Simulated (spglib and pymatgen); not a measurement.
## La3SiBr3: a form to analyse

Space group I4₁32 (No. 214); a = 12.253 Å, b = 12.253 Å, c = 12.253 Å, α = 90.00°, β = 90.00°, γ = 90.00°

```tsv
atom	site	symmetry	x	y	z
La	24g	..2	0.1155	0.3655	0.1250
Si	8a	.32	0.1250	0.1250	0.1250
Br	24h	..2	0.1195	0.1305	0.6250
```

Primitive lattice vectors (Å):
```
-6.1263   6.1263   6.1263
 6.1263  -6.1263   6.1263
 6.1263   6.1263  -6.1263
```

**Question.** Compute the reciprocal basis b1, b2, b3 (a_i·b_j = 2π δ_ij).

**Answer.** rows in 1/Å:
```
0.0000  0.5128  0.5128
0.5128  0.0000  0.5128
0.5128  0.5128  0.0000
```

Zone volume 0.2697 Å⁻³.

**Question.** Reduce the Γ-centred 4×4×4 Monkhorst–Pack mesh by symmetry and time reversal: how many points are left?

**Answer.** 8 of 64.

Coordinates from mp-29995 of the Materials Project (computed, not measured). Analysis: spglib and pymatgen, 0.01 Å.
